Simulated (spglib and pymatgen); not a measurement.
Space group I4/mmm (No. 139); a = b = 4.2887 Å, c = 10.1155 Å, α = β = γ = 90.00°

| atom | site | symmetry | x | y | z |
|---|---|---|---|---|---|
| Eu | 2a | 4/mmm | 0.0000 | 0.0000 | 0.0000 |
| Ge | 4e | 4mm | 0.0000 | 0.0000 | 0.3628 |
| Ru | 4d | -4m2 | 0.0000 | 0.5000 | 0.2500 |

Q: Expand the sites to the full conventional cell.

A: 10 atoms, in fractional coordinates:

```tsv
atom	x	y	z
Eu	0.0000	0.0000	0.0000
Eu	0.5000	0.5000	0.5000
Ge	0.0000	0.0000	0.3628
Ge	0.0000	0.0000	0.6372
Ge	0.5000	0.5000	0.1372
Ge	0.5000	0.5000	0.8628
Ru	0.0000	0.5000	0.2500
Ru	0.0000	0.5000	0.7500
Ru	0.5000	0.0000	0.2500
Ru	0.5000	0.0000	0.7500
```

Coordinates from mp-21417 of the Materials Project (computed, not measured). (spglib and pymatgen; tolerance 0.01 Å.)
